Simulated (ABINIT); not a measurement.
## Worked example: self-consistent single point of NbP (I4_1md, 4 atoms in the cell) in ABINIT

Level of theory: PBE, norm-conserving pseudopotentials (PseudoDojo nc-sr-05 PBE standard) (plane waves; ABINIT).

Input as run:

```
# NbP, PseudoDojo nc-sr-05 PBE standard
pp_dirpath "./"
pseudos "Nb.upf, P.upf"
acell 3*1.0 Angstrom
rprim
        -1.7090930000    1.7090930000    5.8572080000
         1.7090930000   -1.7090930000    5.8572080000
         1.7090930000    1.7090930000   -5.8572080000
natom 4
ntypat 2
znucl 41 15
typat 1 1 2 2
xcart
         0.0000000000   -0.0000000000    8.7844062701
         1.7090930000   -0.0000000000    5.8558022701
         0.0000000000   -0.0000000000    3.8979719240
         1.7090930000    0.0000000000    0.9693679240
      Angstrom
ecut 82 Ry
ixc 11
occopt 7
tsmear 0.2 eV
nband 24
kptopt 1
ngkpt 6 6 6
nshiftk 1
shiftk 0 0 0
nstep 100
tolvrs 1.0e-12
prtwf 0
prtden 0
```

Output, abridged:

```
 Symmetries : space group I4_1 m d (#109); Bravais tI (body-center tetrag.)

 -outvars: echo values of preprocessed input variables --------
            acell      1.8897261329E+00  1.8897261329E+00  1.8897261329E+00 Bohr
             ecut      4.10000000E+01 Hartree
              ixc          11
         kptrlatt        6    0    0      0    6    0      0    0    6
          kptrlen      3.87566125E+01
            natom           4
            nband          24
            ngfft          72      72      72
             nkpt          30
            nstep         100
             nsym           8
           ntypat           2
           occopt           7
            rprim     -1.7090930000E+00  1.7090930000E+00  5.8572080000E+00
                       1.7090930000E+00 -1.7090930000E+00  5.8572080000E+00
                       1.7090930000E+00  1.7090930000E+00 -5.8572080000E+00
          spgroup         109
           tolvrs      1.00000000E-12
           tsmear      7.34986508E-03 Hartree
            typat      1  1  2  2
             xred      7.4988000000E-01  7.4988000000E-01  0.0000000000E+00
                       4.9988000000E-01  9.9988000000E-01  5.0000000000E-01
                       3.3275000000E-01  3.3275000000E-01  0.0000000000E+00
                       8.2750000000E-02  5.8275000000E-01  5.0000000000E-01
            znucl       41.00000   15.00000

== DATASET  1 ==================================================================

 Exchange-correlation functional for the present dataset will be:
  GGA: Perdew-Burke-Ernzerhof functional - ixc=11
 Citation for XC functional:
  J.P.Perdew, K.Burke, M.Ernzerhof, PRL 77, 3865 (1996)

 Real(R)+Recip(G) space primitive vectors, cartesian coordinates (Bohr,Bohr^-1):
 R(1)= -3.2297177  3.2297177 11.0685190  G(1)=  0.0000000  0.1548123  0.0451732
 R(2)=  3.2297177 -3.2297177 11.0685190  G(2)=  0.1548123  0.0000000  0.0451732
 R(3)=  3.2297177  3.2297177-11.0685190  G(3)=  0.1548123  0.1548123  0.0000000
 Unit cell volume ucvol=  4.6182627E+02 bohr^3
 Angles (23,13,12)=  1.48703620E+02  1.48703620E+02  4.48477461E+01 degrees

 getcut: wavevector=  0.0000  0.0000  0.0000  ngfft=  72  72  72
         ecut(hartree)=     41.000   => boxcut(ratio)=   2.08649

12 -101130 2 -1 1680                          pspcod,pspxc,lmax,lloc,mmax
     nproj     2     2     2

12 -101130 2 -1 1298                          pspcod,pspxc,lmax,lloc,mmax
     nproj     2     2     2

   1.71102002E+03                                ecore*ucvol(ha*bohr**3)

_setup2: Arith. and geom. avg. npw (full set) are    5792.588    5792.580

--- !BeginCycle
solver: {iscf: 7, nstep: 100, nline: 4, wfoptalg: 0, }
tolerances: {tolvrs: 1.00E-12, }
...

     iter   Etot(hartree)      deltaE(h)  residm     vres2
 ETOT  1  -138.23304781543    -1.382E+02 8.110E-02 5.110E+03
 ETOT  2  -138.22935942715     3.688E-03 6.660E-02 6.924E+03
 ETOT  3  -138.56665263008    -3.373E-01 1.351E-02 7.069E+00
 ETOT  4  -138.56753351522    -8.809E-04 9.160E-03 4.007E-01
 ETOT  5  -138.56755986574    -2.635E-05 3.746E-03 3.493E-02
 ETOT  6  -138.56756175804    -1.892E-06 2.366E-03 3.312E-04
   [... 2 lines left out ...]
 ETOT  9  -138.56756180107    -4.154E-10 1.254E-03 1.464E-07
 ETOT 10  -138.56756180109    -1.279E-11 1.852E-03 3.260E-09
 ETOT 11  -138.56756180109    -6.963E-12 7.312E-04 7.763E-11
 ETOT 12  -138.56756180109     6.253E-12 1.166E-03 6.260E-12
 ETOT 13  -138.56756180109    -1.421E-12 4.020E-04 2.602E-13

 At SCF step   13       vres2   =  2.60E-13 < tolvrs=  1.00E-12 =>converged.

 Cartesian components of stress tensor (hartree/bohr^3)
  sigma(1 1)=  3.78971688E-04  sigma(3 2)=  0.00000000E+00
  sigma(2 2)=  3.78971688E-04  sigma(3 1)=  0.00000000E+00
  sigma(3 3)=  3.31857301E-04  sigma(2 1)=  0.00000000E+00

 ----iterations are completed or convergence reached----

 reduced coordinates (array xred) for    4 atoms
       0.749880000002      0.749880000002      0.000000000000
       0.499880000002      0.999880000002      0.500000000000
       0.332750000000      0.332750000000      0.000000000000
       0.082750000000      0.582750000000      0.500000000000
 cartesian forces (eV/Angstrom) at end:
    1      0.00000000000000     0.00000000000000    -0.00901857835077
    2     -0.00000000000000     0.00000000000000    -0.00901857835077
    3     -0.00000000000000    -0.00000000000000     0.00901857835077
    4      0.00000000000000     0.00000000000000     0.00901857835077
 frms,max,avg= 5.2068786E-03 9.0185784E-03   0.000E+00  0.000E+00 -8.110E-08 e/A
 length scales=  1.889726132886  1.889726132886  1.889726132886 bohr
              =  1.000000000000  1.000000000000  1.000000000000 angstroms
 Fermi (or HOMO) energy (hartree) =   0.40789   Average Vxc (hartree)=  -0.43549
 Eigenvalues (hartree) for nkpt=  30  k points:
 kpt#   1, nband= 24, wtk=  0.00463, kpt=  0.0000  0.0000  0.0000 (reduced coord)
  -1.61691   -1.61590   -0.74196   -0.73711   -0.73711   -0.73239   -0.73239   -0.73095
  -0.04716    0.03332    0.19206    0.30464    0.32919    0.32919    0.33642    0.35054
   0.35955    0.35955    0.43656    0.46166    0.49814    0.51406    0.51411    0.52690
      occupation numbers for kpt#   1
   2.00000    2.00000    2.00000    2.00000    2.00000    2.00000    2.00000    2.00000
   2.00000    2.00000    2.00000    2.00000    2.00000    2.00000    2.00000    2.00000
   2.00000    2.00000    0.00000    0.00000    0.00000    0.00000    0.00000    0.00000
 prteigrs : prtvol=0 or 1, do not print more k-points.

--- !EnergyTerms
comment             : Components of total free energy in Hartree
kinetic             :  4.11443349558478E+01
hartree             :  2.03824263463046E+01
xc                  : -3.02338808981980E+01
Ewald energy        : -1.05517506427261E+02
psp_core            :  3.70489968992765E+00
local_psp           : -8.55466364512055E+01
non_local_psp       :  1.74996174341904E+01
internal            : -1.38566745350394E+02
'-kT*entropy'       : -8.16450695383862E-04
total_energy        : -1.38567561801090E+02
total_energy_eV     : -3.77061511471372E+03
band_energy         : -1.03640739657028E+01
...

-Cartesian components of stress tensor (GPa)         [Pressure= -1.0688E+01 GPa]
- sigma(1 1)=  1.11497301E+01  sigma(3 2)=  0.00000000E+00
- sigma(2 2)=  1.11497301E+01  sigma(3 1)=  0.00000000E+00
- sigma(3 3)=  9.76357725E+00  sigma(2 1)=  0.00000000E+00

 Calculation completed.
```

The run converged in 13 iterations.

The starting cell comes from a database of computed structures (which also holds hypothetical and non-ambient phases and stackings), without a prior relaxation at this level. Its lattice was rescaled by a random factor within 2.5 % of one. Spin polarisation is off. With a pressure of about -11 GPa the cell is away from its equilibrium volume at this level.

Cost on one core of a shared machine: roughly 7 min.
